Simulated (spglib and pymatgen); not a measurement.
```cif
data_Ni3Pr3Zn3
_chemical_formula_sum 'Pr3 Zn3 Ni3'
_space_group_name_H-M_alt 'P-62m'
_space_group_IT_number 189
_space_group_name_Hall 'P -6 -2'
_cell_length_a 7.17976
_cell_length_b 7.17976
_cell_length_c 3.86614
_cell_angle_alpha 90.000
_cell_angle_beta 90.000
_cell_angle_gamma 120.000
loop_
_atom_site_label
_atom_site_type_symbol
_atom_site_symmetry_multiplicity
_atom_site_Wyckoff_symbol
_atom_site_fract_x
_atom_site_fract_y
_atom_site_fract_z
_atom_site_occupancy
Pr1 Pr 3 g 0.41514 0.41514 0.50000 1
Zn1 Zn 3 f 0.00000 0.22829 0.00000 1
Ni1 Ni 1 b 0.00000 0.00000 0.50000 1
Ni2 Ni 2 c 0.33333 0.66667 0.00000 1
```

**Question.** Compute the powder pattern for Cu Kα1 radiation (λ = 1.54056 Å).

**Answer.** Simulated powder pattern, Cu Kα1, λ = 1.54056 Å (kinematic, ideal powder, no thermal factors, no anomalous dispersion; the 30 strongest lines at most, above 1 %, up to 2θ = 90°):

```tsv
2θ (°)	I/Imax (%)	hkl
22.98	4.6	(0001)
24.78	13	(1 1 -2 0)
27.14	3.6	(1 0 -1 1)
28.69	18	(2 0 -2 0)
34.05	100	(1 1 -2 1)
37.08	95	(2 0 -2 1)
38.27	54	(2 1 -3 0)
43.63	17	(3 0 -3 0)
45.11	14	(2 1 -3 1)
46.97	25	(0002)
50.83	6.1	(2 2 -4 0)
53.06	16	(3 1 -4 0)
53.82	3.1	(1 1 -2 2)
55.97	5.6	(2 0 -2 2)
58.56	33	(3 1 -4 1)
62.12	25	(2 1 -3 2)
66.03	9.3	(3 0 -3 2)
69.18	4.0	(4 1 -5 0)
70.28	20	(3 2 -5 1)
71.69	4.2	(2 2 -4 2)
73.54	12	(3 1 -4 2)
73.98	8.4	(4 1 -5 1)
76.55	7.4	(5 0 -5 0)
78.85	8.4	(1 1 -2 3)
80.14	4.5	(3 3 -6 0)
80.64	9.3	(2 0 -2 3)
81.18	5.6	(5 0 -5 1)
81.92	3.2	(4 2 -6 0)
86.49	7.6	(4 2 -6 1)
87.83	4.0	(4 1 -5 2)
```

The structure is the DFT-relaxed one (GGA, GGA+U or r2SCAN) of Materials Project entry mp-12703. Worked out with spglib and pymatgen to 0.01 Å.
